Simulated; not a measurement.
# Unnamed-code run on LiH2IO (P1, 10 atoms in the cell): self-consistent single point

Method: LDA (PW92), default PAW files made with PBE (plane waves; the unnamed code).

Input:

Input for the unnamed code:
```yaml
crystal:
  lattice:
    - [6.434500, 0.000000, 0.000000]
    - [0.000000, 4.397100, 0.000000]
    - [0.000000, 0.000000, 5.620250]
  atoms:
    - { symbol: Li, position: [0.500374, 0.494909, -0.000286] }
    - { symbol: Li, position: [0.010240, 0.491944, -0.000418] }
    - { symbol: H, position: [0.766011, 0.672228, 0.346845] }
    - { symbol: H, position: [0.246966, 0.323699, 0.646607] }
    - { symbol: H, position: [0.751682, 0.327440, 0.360326] }
    - { symbol: H, position: [0.229389, 0.684269, 0.656988] }
    - { symbol: I, position: [0.737709, -0.028583, 0.745656] }
    - { symbol: I, position: [0.249830, 0.021887, 0.255368] }
    - { symbol: O, position: [0.757410, 0.492264, 0.225806] }
    - { symbol: O, position: [0.250389, 0.519943, 0.763107] }
kpoints:
  mp_grid:
    grid: [3, 4, 3]
hamiltonian:
  xc: lda
  pseudopotentials:
    kind: paw
scf:
  occupations:
    method: fixed
output:
  forces: true
  eigenvalues: true
  stress: true
```

Output (repeated stretches shortened):

```
WARN basis.ecutwfc = 420 eV, the default
WARN dft: RAYON_NUM_THREADS=1 ignored (pool sized by the plan → 1); use --threads N
Pseudopotentials: kind: paw
Pseudopotential: Li, paw, valence charge 3
Pseudopotential: H, paw, valence charge 1
Pseudopotential: I, paw, valence charge 17
Pseudopotential: O, paw, valence charge 6
Crystal: 10 atoms, lattice volume = 159.015 Å³
Basis set: ecut = 420 eV, 3113 PW (Γ)
Bands: 38, of which v1, the nominal top of the filled ones, is band 28 counted from 1 (27 counted from 0)
Symmetry: 1 space group operations
Space group: P1 (ITA 1), of the structure as read, at distance tolerance 5.4e-5 Å
k-points: 19 of 36 (time reversal used)
PAW frozen core: I, regenerated for the run's functional, and the local potential with it
PAW frozen core: O, regenerated for the run's functional, and the local potential with it
Initial density: superposition of atomic densities (neutral atoms: chi_scale 0, normalization atom), corrected by the library's trained network
Initial wavefunctions: pseudopotential atomic-orbital guess
Eigensolver: davidson
Functional: x = slater, c = lda
SCF iter   1: F=—  HF=-16294.137267 eV  |F-HF|=—  |Δ(HF+E_count)|=         —  Δρ=6.81e-3  dr2=4.31e-2  ethr=1.77e-3  ⟨swp⟩=5.3  Hψ=2674  notcnv=0  defer=142
all-band conjugate gradients solve this SCF's bands
preconditioner: auto → Resta (q_TF=auto, 2.293 Å⁻¹)
SCF iter   2: F=—  HF=-16294.119389 eV  |F-HF|=—  |Δ(HF+E_count)|=   1.79e-2  Δρ=3.32e-3  dr2=7.71e-3  ethr=7.70e-5  ⟨swp⟩=2.0  Hψ=1444  notcnv=0  defer=152
SCF iter   3: F=—  HF=-16294.116671 eV  |F-HF|=—  |Δ(HF+E_count)|=   2.72e-3  Δρ=1.28e-3  dr2=2.41e-3  ethr=1.38e-5  ⟨swp⟩=2.0  Hψ=1231  notcnv=0  defer=152
SCF iter   4: F=—  HF=-16294.116130 eV  |F-HF|=—  |Δ(HF+E_count)|=   5.40e-4  Δρ=2.52e-4  dr2=1.07e-4  ethr=4.31e-6  ⟨swp⟩=2.0  Hψ=1003  notcnv=0  defer=152
SCF iter   5: F=—  HF=-16294.116144 eV  |F-HF|=—  |Δ(HF+E_count)|=   1.38e-5  Δρ=7.41e-5  dr2=7.45e-6  ethr=1.91e-7  ⟨swp⟩=2.7  Hψ=1186  notcnv=0  defer=151
SCF iter   6: F=—  HF=-16294.116143 eV  |F-HF|=—  |Δ(HF+E_count)|=   1.17e-6  Δρ=3.90e-5  dr2=1.91e-6  ethr=1.33e-8  ⟨swp⟩=2.0  Hψ=940  notcnv=0  defer=134
SCF iter   7: F=-16294.116143 eV  HF=-16294.116143 eV  |F-HF|=3.98e-8  |Δ(HF+E_count)|=   1.14e-7  Δρ=6.42e-6  dr2=9.03e-8  ethr=1.79e-10  ⟨swp⟩=14.5  Hψ=5076  notcnv=0
SCF 1 converged in 7 iterations: F = -16294.116143 eV  dr2 = 9.03e-8
SCF converged after 7 iterations
Free energy (F): -16294.116143 eV
Harris-Foulkes:  -16294.116143 eV  (|F-HF|=3.98e-8)
Internal energy: -16294.116143 eV  (E = F + TS)
E sigma→0 (E₀):  -16294.116143 eV
Fermi energy:    2.475161 eV
--- Per-component energies (eV) ---
  E_band       = -1105.198657
  E_kinetic    = 820.150189
  E_local      = -5438.384992  (includes V_loc(G=0)·N_el)
  E_nonlocal   = -130.423178
  E_hartree    = 2548.937804
  E_xc         = -452.589694
  E_vxc        = -512.985350  (∫ρ·V_xc dr)
  E_paw        = -9655.082834  (= ΣΔE_a)
  E_vpaw       = -941.429267  (= ΣTr[D̂ρ^β])
  E_aug_tail   = 0.000836  (compensation charges beyond the density's cutoff)
  E_ewald      = -3988.480547
  E_core_change = 1.756273  (= ΣΔE_core)
  E_smearing   = -0.000000  (= −TS)
  E_closure    = 0.000000  (closes the sum)
  Σ components = -16294.116143   (vs F -16294.116143, Δ=0.00e0)
--- Forces (eV/Å), atoms counted from 1 ---
  atom   1  Li     0.03957142     0.05015053    -0.02014028
  atom   2  Li    -0.09888826    -0.01238404     0.06515477
  atom   3  H     -0.15631248    -0.75576830    -1.28992378
  atom   4  H      0.10957918     2.03747812     1.31694677
  atom   5  H      0.04764640     0.67399910    -1.54540517
  atom   6  H     -0.12179004     1.62938884    -1.35070496
  atom   7  I      0.14579551     0.11821652    -0.23967055
  atom   8  I     -0.03585957     0.04498623     0.14228331
  atom   9  O      0.03431930     0.07156438     2.83996754
  atom  10  O      0.03597392    -3.85756787     0.08154847
  max |Σ_I F_I| component: 6.35e-5 eV/Å
--- Stress (GPa, compression-positive) ---
       -2.403790      -0.288408       0.031282
       -0.288408      -4.048679      -2.367020
        0.031282      -2.367020      -5.494520
  P = ⅓ Tr σ = -3.9823 GPa (-39.823 kbar)
  The stress holds the Pulay correction. Without it, at fixed plane waves, as pw.x and ABINIT print it: P = -4.2844 GPa
--- Band table (eV; the first three rows and the last of 19) ---
  k-point 0: bands = ["-41.2075", "-41.1646", "-40.8073", "-40.8048", "-40.7805", "-40.7768", "-40.7691", "-40.7601", "-40.7578", "-40.7371", "-40.7341", "-40.7277", "-17.7408", "-17.3824", "-8.8001", "-8.4806", "-5.5015", "-4.6530", "-3.4432", [...]
  k-point 1: bands = ["-41.2075", "-41.1646", "-40.8074", "-40.8048", "-40.7805", "-40.7768", "-40.7691", "-40.7601", "-40.7578", "-40.7371", "-40.7341", "-40.7276", "-17.7402", "-17.3803", "-8.7554", "-8.5914", "-5.4943", "-4.6418", "-3.2733", [...]
  k-point 2: bands = ["-41.2076", "-41.1646", "-40.8073", "-40.8047", "-40.7805", "-40.7767", "-40.7690", "-40.7601", "-40.7577", "-40.7371", "-40.7341", "-40.7276", "-17.7326", "-17.3744", "-8.7908", "-8.4199", "-5.5307", "-4.6934", "-3.3638", [...]
  k-point 18: bands = ["-41.2075", "-41.1647", "-40.8073", "-40.8047", "-40.7805", "-40.7767", "-40.7690", "-40.7601", "-40.7577", "-40.7371", "-40.7341", "-40.7276", "-17.7317", "-17.3730", "-8.6589", "-8.5543", "-5.5979", "-4.7711", "-3.3113", [...]
```

The run converged in 7 iterations.

The starting cell comes from a database of computed structures (which also holds hypothetical and non-ambient phases and stackings), without a prior relaxation at this level. Its atoms were displaced at random from the sites of space group no. 51. Spin-orbit coupling is off. With a pressure of about -4 GPa the cell is away from its equilibrium volume at this level. Forces in this geometry exceed 1 eV/Å. The unnamed code's pressure includes its estimate of the finite-basis (Pulay) stress.
